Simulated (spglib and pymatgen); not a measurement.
```cif
data_O56Ti16Tm16
_chemical_formula_sum 'Tm16 Ti16 O56'
_space_group_name_H-M_alt 'Fd-3m :1'
_space_group_IT_number 227
_space_group_name_Hall 'F 4d 2 3 -1d'
_cell_length_a 10.08458
_cell_length_b 10.08458
_cell_length_c 10.08458
_cell_angle_alpha 90.000
_cell_angle_beta 90.000
_cell_angle_gamma 90.000
loop_
_atom_site_label
_atom_site_type_symbol
_atom_site_symmetry_multiplicity
_atom_site_Wyckoff_symbol
_atom_site_fract_x
_atom_site_fract_y
_atom_site_fract_z
_atom_site_occupancy
Tm1 Tm 16 d 0.62500 0.62500 0.62500 1
Ti1 Ti 16 c 0.12500 0.12500 0.12500 1
O1 O 48 f 0.00000 0.00000 0.20749 1
O2 O 8 b 0.50000 0.50000 0.50000 1
```

Task: Compute the powder pattern for Cu Kα radiation (λ = 1.54184 Å).

Result: Simulated powder pattern, Cu Kα, λ = 1.54184 Å (kinematic, ideal powder, no thermal factors, no anomalous dispersion; the 30 strongest lines at most, above 1 %, up to 2θ = 90°):

```
2θ (°)  I/Imax (%)          hkl
------  ----------  -----------
15.22           33        (111)
29.37           19        (311)
30.71          100        (222)
35.61           30        (400)
38.93           22        (331)
46.81           12  (511)+(333)
51.25           48        (440)
53.78           11        (531)
60.17          2.9        (533)
60.94           42        (622)
63.96          9.5        (444)
66.18          5.5  (711)+(551)
71.92          5.5  (553)+(731)
75.41          6.8        (800)
77.47          3.6        (733)
82.91          4.1  (751)+(555)
83.59           17        (662)
86.27           14        (840)
88.29          5.0  (753)+(911)
```

The structure is the DFT-relaxed one (GGA, GGA+U or r2SCAN) of Materials Project entry mp-38418. By spglib and pymatgen, symprec 0.01 Å.
